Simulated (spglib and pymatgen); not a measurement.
```cif
data_Ga5Mg
_chemical_formula_sum 'Mg1 Ga5'
_space_group_name_H-M_alt 'P-62m'
_space_group_IT_number 189
_space_group_name_Hall 'P -6 -2'
_cell_length_a 5.09779
_cell_length_b 5.09779
_cell_length_c 4.86190
_cell_angle_alpha 90.000
_cell_angle_beta 90.000
_cell_angle_gamma 120.000
loop_
_atom_site_label
_atom_site_type_symbol
_atom_site_symmetry_multiplicity
_atom_site_Wyckoff_symbol
_atom_site_fract_x
_atom_site_fract_y
_atom_site_fract_z
_atom_site_occupancy
Mg1 Mg 1 b 0.00000 0.00000 0.50000 1
Ga1 Ga 3 f 0.00000 0.65828 0.00000 1
Ga2 Ga 2 d 0.33333 0.66667 0.50000 1
```

Task: Compute the powder pattern for Cu Kα radiation (λ = 1.54184 Å).

Result: Simulated powder pattern, Cu Kα, λ = 1.54184 Å (kinematic, ideal powder, no thermal factors, no anomalous dispersion; the 30 strongest lines at most, above 1 %, up to 2θ = 90°):

| 2θ (°) | d (Å) | I/Imax (%) | hkl |
|---|---|---|---|
| 18.25 | 4.862 | 2.3 | (0001) |
| 20.11 | 4.415 | 7.3 | (1 0 -1 0) |
| 27.29 | 3.268 | 4.0 | (1 0 -1 1) |
| 35.21 | 2.549 | 25 | (1 1 -2 0) |
| 36.98 | 2.431 | 28 | (0002) |
| 39.94 | 2.257 | 100 | (1 1 -2 1) |
| 42.45 | 2.129 | 2.1 | (1 0 -1 2) |
| 45.11 | 2.010 | 2.3 | (2 0 -2 1) |
| 51.98 | 1.759 | 16 | (1 1 -2 2) |
| 58.48 | 1.578 | 1.6 | (2 1 -3 1) |
| 63.18 | 1.472 | 16 | (3 0 -3 0) |
| 68.62 | 1.368 | 19 | (1 1 -2 3) |
| 74.44 | 1.274 | 2.5 | (2 2 -4 0) |
| 75.52 | 1.259 | 19 | (3 0 -3 2) |
| 77.41 | 1.233 | 13 | (2 2 -4 1) |
| 78.73 | 1.215 | 2.8 | (0004) |
| 86.16 | 1.129 | 3.4 | (2 2 -4 2) |
| 89.28 | 1.097 | 3.2 | (1 1 -2 4) |

Coordinates from mp-1094651 of the Materials Project (computed, not measured). Worked out with spglib and pymatgen to 0.01 Å.
